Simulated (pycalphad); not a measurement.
# Effect of Y content in Cu-Y

Source of the numbers: pycalphad with the COST 507 light-alloy database (1999); pressure 1 atm. The data set is of 1999 and partly superseded. Amounts are mole fractions of atoms.

```csv
alloy,liquidus (°C),first solid,solidus (°C),phases at 527 °C
Cu-6.252Y (wt.%),[?],fcc,880,[?]
Cu-9.302Y (wt.%),955,fcc,880,"fcc 0.50, CU6Y 0.50"
Cu-12.29Y (wt.%),890,fcc,880,"CU6Y 0.66, fcc 0.34"
Cu-23.74Y (wt.%),966,CU4Y,911,"CU4Y 0.63, CU6Y 0.37"
Cu-34.44Y (wt.%),913,CU7Y2,875,"CU7Y2 0.54, CU2Y_R 0.46"
Cu-44.47Y (wt.%),881,CU2Y_H,840,"CU2Y_R 0.82, CUY 0.18"
```

What belongs in the gaps?


- Cu-6.252Y (wt.%), liquidus (°C): 1009
- Cu-6.252Y (wt.%), phases at 527 °C: fcc 0.67, CU6Y 0.33

Database names, with the compositions (at.%) that they take in these runs: CU6Y: Cu 85-87 Y 13-15; CU4Y: Cu 80 Y 20; CU7Y2: Cu 78 Y 22; CU2Y_R: Cu 67 Y 33; CUY: Cu 50 Y 50.
